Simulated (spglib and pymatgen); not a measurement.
Space group Cmmm (No. 65); a = 4.794 Å, b = 6.539 Å, c = 4.008 Å, α = 90.00°, β = 90.00°, γ = 90.00°

```
atom  site  symmetry       x       y       z
----  ----  --------  ------  ------  ------
Cs      2b       mmm  0.0000  0.5000  0.0000
O       4j       m2m  0.5000  0.3969  0.5000
```

### Question
Expand the sites to the full conventional cell.

### Answer
6 atoms, in fractional coordinates:

```csv
atom,x,y,z
Cs,0.0000,0.5000,0.0000
Cs,0.5000,0.0000,0.0000
O,0.0000,0.1031,0.5000
O,0.0000,0.8969,0.5000
O,0.5000,0.3969,0.5000
O,0.5000,0.6031,0.5000
```

The structure is the DFT-relaxed one (GGA, GGA+U or r2SCAN) of Materials Project entry mp-1181502. By spglib and pymatgen, symprec 0.01 Å.
